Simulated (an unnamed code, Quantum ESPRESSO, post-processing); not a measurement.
# Tuning the work function of Ir(111), part 2 of 2

Wanted: work-function changes of Ir(111) along a row of adsorbates.

Quantum ESPRESSO 7.5; plane-wave DFT, PBEsol, GBRV ultrasoft pseudopotentials; geometry by the unnamed code with PAW datasets.

So far. Step 8 (Ground state, Mg overlayer): Inside the slab this potential holds the local part of the pseudopotentials, which can be repulsive at the nuclei; only its value in the vacuum has a meaning of its own. Step 9 (Projections on atomic orbitals, Mg overlayer): The atomic orbitals miss 0.3 % of the occupied states; for empty states the projections can miss much more.

### 10. Relaxation with the unnamed code, Al overlayer (continued)

Relaxation path:

```csv
step,energy less that of the first step (eV),largest force component (eV/Å)
1,0.0000,0.5245
2,-0.0172,0.4069
3,-0.0336,0.0680
4,-0.0342,0.0281
5,-0.0342,0.0007
```

Forces are held to the 6 operations that the run works with; a distortion that breaks them can't arise in this run.

The atoms that moved most (Å):

```csv
atom,dx,dy,dz,length
Al6,0.000,0.000,0.129,0.129
Ir5,0.000,0.000,0.082,0.082
Ir4,0.000,0.000,0.014,0.014
```

The relaxed structure:

```xyz
6
Lattice="2.7153 0.0000 0.0000 1.3576 2.3515 0.0000 0.0000 0.0000 27.8681" Properties=species:S:1:pos:R:3
Ir    2.7153    1.5677    8.3000
Ir    0.0000    0.0000   10.5170
Ir    1.3576    0.7838   12.7341
Ir    2.7153    1.5677   14.9647
Ir    0.0000    0.0000   17.2502
Al    1.3576    0.7838   19.3964
```

The relaxation lowers the energy by 6 meV an atom. Held were the atoms numbered 1, 2 and 3; the forces quoted are those on the free ones.

Numbers from this step:

```
free energy                     : -60213.1961 eV
energy at zero smearing         : -60213.1020 eV
smearing term TS                : 0.1882 eV
Fermi energy                    : 8.392 eV
work function of the upper face : 4.423 eV
work function of the lower face : 5.513 eV
dipole along the normal         : 0.03846 e·Å
```

### 11. SCF with pw.x, Al overlayer

Level of this step: plane-wave DFT, PBEsol, GBRV ultrasoft pseudopotentials (Quantum ESPRESSO 7.5).

Input file Al.esm.in:

```
&control
  prefix = 'Al.esm'
  outdir = './out'
  pseudo_dir = './pseudo'
  calculation = 'scf'
  tprnfor = .true.
/
&system
  ibrav = 0
  nat = 6
  ntyp = 2
  ecutwfc = 40
  ecutrho = 200
  occupations = 'smearing'
  smearing = 'mv'
  degauss = 0.02
  assume_isolated = 'esm'
  esm_bc = 'bc1'
/
&electrons
  conv_thr = 1e-07
  mixing_beta = 0.4
  electron_maxstep = 120
  mixing_mode = 'local-TF'
/
ATOMIC_SPECIES
  Ir  192.2170  ir_pbesol_v1.2.uspp.F.UPF
  Al  26.9815  al_pbesol_v1.uspp.F.UPF
CELL_PARAMETERS angstrom
  2.71529003979442 0.00000000000000 0.00000000000000
  1.35764501989721 2.35151015310483 0.00000000000000
  0.00000000000000 0.00000000000000 27.86810013480000
ATOMIC_POSITIONS crystal
  Ir  0.666666666667 0.666666666667 -0.199087483135
  Ir  0.000000000000 0.000000000000 -0.119533260835
  Ir  0.333333333333 0.333333333333 -0.039979038435
  Ir  0.666666666667 0.666666666667 0.040063486322
  Ir  0.000000000000 0.000000000000 0.122076822915
  Al  0.333333333333 0.333333333333 0.199087483135
K_POINTS automatic
  12 12 1 0 0 0
```

The run is started by

```console
$ OMP_NUM_THREADS=1 mpirun -n 4 pw.x -nk 4 -in Al.esm.in > Al.esm.out
```

Read from the output:

| Property | Result |
| --- | --- |
| free energy | -12447.6156 eV |
| Fermi energy | -5.051 eV |
| vacuum line at the lower end of the cell, over the Fermi level | 5.656 eV |
| vacuum line at the upper end of the cell, over the Fermi level | 4.447 eV |

The potential energy, planar mean oscillates, so the rows of the table below give means over windows of 2.21 Å about each position, cut where the curve ends. Its maxima inside the range that stand out by 2 % of the span (Å: eV): -4.4: -1.45, -2.2: -1.67, 0.0: -1.51, 2.3: -1.02, 4.5: -1.75. Its minima: -5.6: -26.6, -3.4: -27.0, -1.2: -26.9, 1.2: -26.9, 3.4: -26.9, 5.6: -15.6.

Electrostatic potential energy of an electron; zero at the Fermi level. The potential energy, planar mean by z; means over each step:

z (Å), potential energy, planar mean (eV) and a bar from the least value:
```
   -12.82        5.7 ##############################
   -10.61        5.7 ##############################
    -8.40        5.5 ##############################
    -6.19      -10.2 ######
    -3.98      -13.8 
    -1.77      -14.0 
     0.44      -13.8 
     2.65      -13.1 #
     4.86       -9.6 #######
     7.07        1.1 #######################
     9.28        4.4 ############################
    11.49        4.4 ############################
    13.70        4.4 ############################
```

The covered face stands at 4.45 eV against 5.66 eV when clean.

Inside the slab this potential holds the local part of the pseudopotentials, which can be repulsive at the nuclei; only its value in the vacuum has a meaning of its own.

### 12. Projected density of states, Al overlayer

Input file Al.pdos.in:

```
&projwfc
  prefix = 'Al.esm'
  outdir = './out'
  filpdos = 'Al.pdos'
  Emin = -13.051
  Emax = -1.051
  DeltaE = 0.1
  ngauss = 0
  degauss = 0.01
/
```

The run is started by

```console
$ OMP_NUM_THREADS=1 mpirun -n 4 projwfc.x -in Al.pdos.in > Al.pdos.out
```

This step gave:

```
spilling of the projection : 0.0015
```

Projected DOS an atom over height of the atomic layer and energy from the Fermi level. Columns are the atomic layers from the bottom up.

Ten even steps from '_' (0.12 states/eV) to '@' (2.06 states/eV), each cell a mean:
```
==****==--..
**####**--__
**--::====::
**======**..
##++--++==__
++--::====__
##==%%++##__
**--------__
**++--++**..
%%==--++**..
@@##%%####..
**%%%%##%%__
==++++####..
--++****++__
==++++====__
--==--==--__
::========__
++##==****__
::++++==--__
..++++====..
__----::..__
__......____
```
Columns: height of the atomic layer (Å) from -5.55 to 5.55; rows upwards: energy from the Fermi level (eV) from -8.00 to 1.10.

The atomic orbitals miss 0.1 % of the occupied states; for empty states the projections can miss much more.

### 13. The series side by side

Against the clean face, with Pauling's electronegativity for orientation:

| overlayer | electronegativity | height over the top plane (Å) | change of work function (eV) | step from the unnamed code's dipole (eV) |
| --- | --- | --- | --- | --- |
| Mg | 1.31 | 2.30 | -1.47 | -1.39 |
| Al | 1.61 | 2.15 | -1.22 | -1.09 |

All levels:

| level | covered face (eV) | bare face (eV) | unnamed code, covered face (eV) | dipole by the unnamed code (e Å) |
| --- | --- | --- | --- | --- |
| clean | 5.663 | 5.642 | 5.526 | -1.32e-4 |
| Na | - | - | 3.759 | 0.06252 |
| Mg | 4.197 | 5.679 | 4.147 | 0.04891 |
| Al | 4.447 | 5.656 | 4.423 | 0.03846 |

### 14. A check by hand

Under Mg the faces differ by -1.48 eV. By the Helmholtz relation p = −Δφ A/180.95 = +0.0523 e Å a cell, or +0.25 D; the unnamed code's dipole is +0.0489 e Å.

### 15. What came out

* work function of the clean face: 5.66 eV
* change under Mg: -1.47 eV
* change under Al: -1.22 eV

**Reading.** On a clean face of 5.66 eV the changes run from -1.47 eV (Mg) to -1.22 eV (Al) (PBEsol, GBRV ultrasoft). Of 4 overlayers planned, 2 are shown; the others were not run or did not converge. The bare face moves by 0.04 eV over the row; it should not move at all, so the changes above are uncertain by about as much. Full 1×1 monolayers on one site are model structures; at this coverage neighbours depolarise each other, and real layers may take other sites or reconstruct. The upper layers were relaxed under PBE at the tabulated lattice constant. Spin-orbit coupling is left out; depending on the atoms that carry the levels of interest, it can split and shift them by tenths of an eV to an eV or more.

Comparison with the measured values:

```
                             quantity  measured  PBEsol, GBRV ultrasoft, clean
work function (clean (111) face) (eV)      5.78                5.66 (-0.12 eV)
```

Measured values from arxiv:1902.07811 (2019).

Verdict: The work function is off by -0.12 eV: good agreement. The grades are ours: good and fair within 3 and 7 % for the work function. Other measurements of the same face can differ from the value quoted by 0.1 to 0.2 eV.

[Logs are printed without paths, hosts, clocks, repeated set-up lines and the standing remarks that a program may print on its own settings, such as how far it seeks lower states.]

[Hosts, paths, dates, database ids (printed as entryN), source tags and the programs' standing remarks are cut or masked in the printed files.]

[Maps of the electrostatic potential energy from the unnamed code leave out the sawtooth potential of an applied field or a dipole correction, so their vacuum need not be flat; planar profiles and work functions include it.]
